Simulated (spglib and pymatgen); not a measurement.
## ZrBr in R-3m

Space group R-3m, hexagonal axes (No. 166); a = b = 3.5344 Å, c = 28.8560 Å, α = β = 90.00°, γ = 120.00°

```json
[
 {"atom": "Zr", "site": "6c", "symmetry": "3m", "x": "0.0000", "y": "0.0000", "z": "0.2071"},
 {"atom": "Br", "site": "6c", "symmetry": "3m", "x": "0.0000", "y": "0.0000", "z": "0.3942"}
]
```

Describe the stacking of atomic layers parallel to (100) and the surface mesh of an ideal cut.

Surface mesh 3.534 Å × 28.856 Å, angle 90.0°, area 101.99 Å². The stacking repeats (up to a lateral shift) every 1.020 Å. Layers (atoms within 0.1 Å grouped), per mesh:

```json
[
 {"layer": "1", "height (Å)": "0.00", "atoms": "Br2 Zr2", "gap to next (Å)": "1.02"}
]
```

The structure is the DFT-relaxed one (GGA, GGA+U or r2SCAN) of Materials Project entry mp-504594. By spglib and pymatgen, symprec 0.01 Å.
